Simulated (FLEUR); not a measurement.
Converging the basis cutoff: SrO (I4mm, 2 atoms in the cell)

```
SrO
1.0
    0.00000     2.56710     2.56710
    2.56710     0.00000     2.56710
    2.56710     2.56710     0.00000
Sr O
1 1
Direct
  0.00974   0.00974   0.99026
  0.50000   0.50000   0.50000
```

Level of theory: FLEUR with PBEsol, all-electron FLAPW (FLEUR), scalar-relativistic valence.

Base settings: Kmax = 4.5 1/bohr; GmaxXC = 22.5 1/bohr; xcFunctional = PBEs; jspins = 1; l_soc = F; mode = hist; fermiSmearingEnergy = 0.00183747 Htr; mesh (inpgen div1-3) = 3 3 3; inpgen gamma flag = false; Gmax = 22.5 1/bohr.

Moved along: Gmax, GmaxXC.

The second cell is the first with its lattice scaled by 0.98.

The mesh stays at the base's, so the ladder's end is converged at best in this setting alone.

Only quantities that move along the ladder and can be compared are tabulated; the gap is left out on so coarse a mesh.

Core times come from one kind of shared machine, to one figure; runs under 30 s give none.

The starting cell has typed, rounded lattice constants, without a prior relaxation at this level. Its lattice was rescaled by up to half a per cent. One atom was moved a little off its site on purpose. Values depend on the basis (sphere radii, cutoffs, local orbitals), which need not be converged.

```csv
Kmax,free energy less the last step's (meV/atom),energy of the compressed cell less the first (meV/atom),largest difference of a force vector from the last step's (eV/Å),core time / last (rough)
2.66 1/bohr,522.73,-19.66,0.020,–
2.85 1/bohr,250.15,36.70,0.010,–
3.02 1/bohr,148.90,-0.23,0.005,–
3.18 1/bohr,74.07,19.53,0.003,–
3.34 1/bohr,47.68,8.65,0.002,–
3.49 1/bohr,24.45,13.90,0.003,–
3.76 1/bohr,9.78,17.02,0.000,–
4.02 1/bohr,4.30,15.88,0.001,–
4.27 1/bohr,1.76,16.18,0.000,–
4.5 1/bohr,0.81,16.30,0.000,–
4.72 1/bohr,0.41,16.27,0.000,0.4
4.93 1/bohr,0.23,16.27,0.000,0.4
5.23 1/bohr,0.11,16.26,0.000,0.6
5.51 1/bohr,0.06,16.25,0.000,0.9
5.95 1/bohr,0.00,16.23,0.000,1
```

Coarsest Kmax that holds the energy of the compressed cell less the first within 2 meV/atom of the last step, with all finer ones: 3.76 1/bohr; the step before is off by 2.3 meV/atom.

Coarsest Kmax that holds the free energy within 5 meV/atom of the last step, with all finer ones: 4.02 1/bohr; the step before is off by 9.8 meV/atom.

Coarsest Kmax that holds the forces within 0.005 eV/Å of the last step, with all finer ones: 3.02 1/bohr; the step before is off by 0.010 eV/Å.

The energy difference between the two cells stays within 1 meV/atom of the last step's from 3.76 1/bohr on, the total only from 4.5 1/bohr on: much of the error is common to both cells and cancels.
